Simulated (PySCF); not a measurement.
These are PySCF 2.14.0 with PBE-D3(BJ)/def2-TZVP // PBE0-D3(BJ)/def2-TZVP values and carry that method's errors. Gas-phase values, no solvent. 

Reference species (SMILES): `C=[SiH]C` (neutral, multiplicity 1).

```
Item           Result
-------------  ------
dipole moment  1.60 D
```

Changed species: `[SiH](Br)=C` (whole molecule; the reference has whole molecule).

### Question
What does the change do to the dipole moment?

### Answer
the dipole moment falls by 0.93 D, to 0.67 D.
